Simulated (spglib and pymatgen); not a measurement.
```
CELL_PARAMETERS angstrom
      4.10586     0.00000     0.00000
      0.00000     4.10586     0.00000
      0.00000     0.00000     6.47445
ATOMIC_POSITIONS crystal
  Yb 0.00000 0.50000 0.31793
  Yb 0.50000 0.00000 0.68207
  Fe 0.00000 0.00000 0.00000
  Fe 0.50000 0.50000 0.00000
  Si 0.00000 0.50000 0.83309
  Si 0.50000 0.00000 0.16691
```

Compute the reciprocal basis b1, b2, b3 (a_i·b_j = 2π δ_ij).

rows in 1/Å:
```
1.5303  0.0000  0.0000
0.0000  1.5303  0.0000
0.0000  0.0000  0.9705
```

Zone volume 2.273 Å⁻³.

How many irreducible k-points remain of a Γ-centred 6×6×4 mesh, with time reversal?

30 of 144.

Structure: Materials Project mp-1072082, relaxed with DFT. Worked out with spglib and pymatgen to 0.01 Å.
